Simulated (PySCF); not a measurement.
Gas-phase reaction: GeH3F + 2 F = GeF3 + 3 H

Energies from PySCF (xtb for GFN2), thermal terms from the rigid-rotor harmonic-oscillator model, ideal gas at 1 bar. † marks an energy on the PBE0/def2-TZVP geometry and frequencies; other levels use their own. MP2 freezes the core. Open shells (unrestricted): F (multiplicity 2, electronic degeneracy 6), GeF3 (multiplicity 2), H (multiplicity 2); the rest are closed-shell singlets. GFN2 has no spin-polarisation term. Spin-orbit splitting is ignored; it lowers the true energy and changes the entropy of F. Ge: all electrons, no relativistic terms. GeF3: computed as isolated molecules; such fragments, hydroxides, amides, oligomers or adducts are transient or little studied in the gas. MP2 isn't extrapolated to the basis-set limit; its ΔH°(298 K) is -71.3 kJ in def2-SVP and -93.0 kJ in def2-TZVPP. The harmonic model lacks anharmonicity and excited electronic states, which grow with temperature; levels with a mode under 35 cm⁻¹ are left out.

ΔH° and ΔS° at 298 K: BLYP/def2-TZVP† -52 kJ, 71 J/K; GFN2-xTB 100 kJ, 95 J/K; HF/def2-TZVP† 64 kJ, 71 J/K; MP2/def2-TZVPP† -93 kJ, 71 J/K.

Q: With the heat capacities included, give log10 K (1 bar) at 500, 800, 1000, 1400, 1800 K from BLYP/def2-TZVP†, GFN2-xTB, HF/def2-TZVP†, MP2/def2-TZVPP†.

A: 
```tsv
T (K)	BLYP/def2-TZVP†	GFN2-xTB	HF/def2-TZVP†	MP2/def2-TZVPP†
500	9.4	-5.2	-2.8	13.6
800	7.7	-0.9	0.1	10.3
1000	7.2	0.6	1.1	9.3
1400	6.7	2.3	2.3	8.2
1800	6.4	3.3	3.0	7.6
```
